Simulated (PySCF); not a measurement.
Homolysis of single bonds, series SiF3-X. Gas-phase values, no solvent. One relaxed conformer stands for each flexible species; it need not be the lowest. Strings in code marks are SMILES.

The numbers are results of r2SCAN-D4/def2-TZVP in PySCF 2.14.0, not measurements. 

```csv
species,highest occupied spin orbital (eV),dipole moment (D)
radical fragment (`[F]`),[?],[?]
radical fragment (`F[Si](F)F`),-6.90,1.10
radical fragment (`[CH3]`),-5.88,0.00
whole molecule (`F[Si](F)(F)[SiH3]`),–,1.97
whole molecule (`F[Si](F)(F)S`),–,1.53
radical fragment (`B[Si](F)F`),-5.79,–
whole molecule (`F[Si](F)(F)[SeH]`),–,1.50
radical fragment (`[AlH2]`),-4.93,[?]
```

Question: What belongs in the gaps?

Answer: 
- radical fragment (`[F]`), highest occupied spin orbital (eV): -10.68
- radical fragment (`[F]`), dipole moment (D): 0.00
- radical fragment (`[AlH2]`), dipole moment (D): 0.46
